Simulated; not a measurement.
composition Si2Mo, cell Si32Mo16, first heated far above this temperature, then brought to it, at a temperature that wasn't checked against the liquidus, so perhaps supercooled [in the run: it was liquid; mean temperature 2256 K (target 2480 K)]; MD at a mean temperature of 2256 K and a mean pressure of -0.5 GPa, 4.5 ps sampled (in preparation the cell's shape was held), k-points: one point, (1/4, 1/4, 1/4), no spin polarisation or spin-orbit coupling.

Prepared by CHGNet MD, then a few hundred DFT steps. The atoms began on random sites, so units and networks may differ from a laboratory melt's. The cell wasn't fully relaxed to the target pressure: the run's mean is -0.5 GPa. On the run's last frame a denser k-mesh moved the forces by 0.091 eV/Å rms, the static pressure by 0.00 GPa and the free energy by -2 meV/atom, which is about how far such values are converged. Warnings of the run: step failed:cancelled, stress scf threshold loose, symmetry auto disabled.

**Question.** Estimate the first peak of g(Si-Si); density that the program with PBE returns for this input.

**Answer.** 
- first peak of g(Si-Si): 2.58 Å, height 1.7
- density: 4.96 g/cm³
